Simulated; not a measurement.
Unnamed-code run on TiAl (P1, 2 atoms in the cell): self-consistent single point.

Method: PBE (plane waves, PAW; the unnamed code).

```xyz
2
Lattice="1.4375 0.8300 4.5930 -1.4375 0.8300 4.5930 0.0000 -1.6599 4.5930" Properties=species:S:1:pos:R:3 pbc="T T T"
Al    -0.0616    -0.0812    -0.0443
Ti     0.0616     0.0812     6.9338
```

Reference input (self-consistent single point, DFT, PBE, plane waves, default PAW files): kpoints.mp_grid.grid = 14 14 14; hamiltonian.xc = pbe; hamiltonian.pseudopotentials = {kind: paw} (the program's default PAW files); scf.occupations.method = fermi_dirac; scf.occupations.width = 0.1 eV. This run's input differs from it in these lines:

Input for the unnamed code:
```diff
@@ -15,3 +15,3 @@
 scf:
-  occupations: { method: fermi_dirac, width: 0.1 }
+  occupations: { method: fermi_dirac, width: 0.025 }
 output:
```

Output, abridged:

```
SCF iter   1: F=—  HF=-3037.469732 eV  |F-HF|=—  |Δ(HF+E_count)|=         —  Δρ=5.72e-3  dr2=1.88e-2  ethr=1.77e-3  ⟨swp⟩=5.1  Hψ=84712  notcnv=0
all-band conjugate gradients solve this SCF's bands
preconditioner: auto → none
SCF iter   2: F=—  HF=-3037.468766 eV  |F-HF|=—  |Δ(HF+E_count)|=   9.66e-4  Δρ=4.26e-3  dr2=1.23e-2  ethr=1.25e-4  ⟨swp⟩=1.0  Hψ=27522  notcnv=0  defer=1
   [... lines left out ...]
SCF iter   4: F=—  HF=-3037.466900 eV  |F-HF|=—  |Δ(HF+E_count)|=   2.16e-5  Δρ=2.96e-4  dr2=4.61e-5  ethr=7.90e-7  ⟨swp⟩=3.0  Hψ=26606  notcnv=0  defer=10
SCF iter   5: F=—  HF=-3037.466895 eV  |F-HF|=—  |Δ(HF+E_count)|=   5.01e-6  Δρ=4.73e-5  dr2=1.40e-6  ethr=3.07e-7  ⟨swp⟩=2.2  Hψ=21279  notcnv=0  defer=10
SCF iter   6: F=—  HF=-3037.466895 eV  |F-HF|=—  |Δ(HF+E_count)|=   1.15e-7  Δρ=2.28e-5  dr2=5.08e-7  ethr=9.31e-9  ⟨swp⟩=2.0  Hψ=21296  notcnv=0  defer=10
SCF iter   7: F=-3037.466894 eV  HF=-3037.466894 eV  |F-HF|=2.60e-8  |Δ(HF+E_count)|=   1.16e-7  Δρ=7.94e-6  dr2=3.91e-8  ethr=6.67e-10  ⟨swp⟩=3.0  Hψ=55833  notcnv=0
SCF 1 converged in 7 iterations: F = -3037.466894 eV  dr2 = 3.91e-8
Free energy (F): -3037.466894 eV
Internal energy: -3037.462490 eV  (E = F + TS)
E sigma→0 (E₀):  -3037.464692 eV
Entropy (-TS):   -0.004405 eV (-2.202 meV/atom)
Fermi energy:    10.814533 eV
--- Forces (eV/Å), atoms counted from 1 ---
  atom   1  Al     0.23568078     0.34756532     0.66377866
  atom   2  Ti    -0.23566988    -0.34755206    -0.66366564
--- Stress (GPa, compression-positive) ---
        1.446451      -0.668702      -0.766195
       -0.668702       2.251514       0.971988
       -0.766195       0.971987       6.074725
  P = ⅓ Tr σ = 3.2576 GPa (32.576 kbar)
  The stress holds the Pulay correction. Without it, at fixed plane waves, as pw.x and ABINIT print it: P = 3.2169 GPa
```

The run converged in 7 iterations. Against the reference run the free energy rises by 17.4 meV/atom, the pressure goes from 3.44 to 3.26 GPa and the largest force hardly changes (0.784 to 0.785 eV/Å).

The starting cell was generated: these elements placed on a structure prototype, without a prior relaxation; it need not be a known phase or ordering of this composition. Its atoms were displaced at random. Spin polarisation is off. With a pressure of about 3 GPa the cell is away from its equilibrium volume at this level. The unnamed code's pressure includes its estimate of the finite-basis (Pulay) stress.

Cost on one core of a shared machine: roughly 40 s.
